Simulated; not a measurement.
Band structure of Mg2Sn (Fd-3m, 6 atoms in the cell).

```
Mg2Sn
1.0
    0.00000     4.19160     4.19160
    4.19160     0.00000     4.19160
    4.19160     4.19160     0.00000
Mg Sn
4 2
Direct
  0.12500   0.12500   0.12500
  0.62500   0.12500   0.12500
  0.12500   0.62500   0.12500
  0.12500   0.12500   0.62500
  0.75000   0.75000   0.75000
  0.50000   0.50000   0.50000
```

Level of theory: PBE with spin-orbit coupling (plane waves, PAW).

Settings: basis.ecutwfc = 30.9 Ry; kpoints.mp_grid.grid = 7 7 7; hamiltonian.xc = pbe; hamiltonian.pseudopotentials = {kind: paw} (the program's default PAW files); magnetization.noncollinear = true; magnetization.spin_orbit = true; scf.occupations.method = gaussian; scf.occupations.width = 0.0073 Ry; kpoints.band_path.npoints = 10.

The starting cell was generated: these elements placed on a structure prototype, without a prior relaxation; it need not be a known phase or ordering of this composition. Its lattice was rescaled by a random factor within 2.5 % of one.

Levels in eV from the Fermi level, bands 65 to 72:
```tsv
point	65	66	67	68	69	70	71	72
Γ	-1.65	-1.65	-1.58	-1.58	-1.58	-1.58	-1.07	-1.07
X	0.92	0.92	0.92	0.92	1.58	1.58	1.58	1.58
W	-1.53	-1.53	-1.48	-1.48	2.01	2.01	2.24	2.24
K	-0.50	-0.50	-0.08	-0.08	0.49	0.49	1.42	1.42
L	-1.56	-1.56	-1.49	-1.49	0.60	0.60	0.73	0.73
U	-0.50	-0.50	-0.08	-0.08	0.49	0.49	1.42	1.42
```

Bands cross the Fermi level along this path, so the cell is metallic at this level.

The net moment of the cell came out as 0.00 μB.

Keys are those of the program.
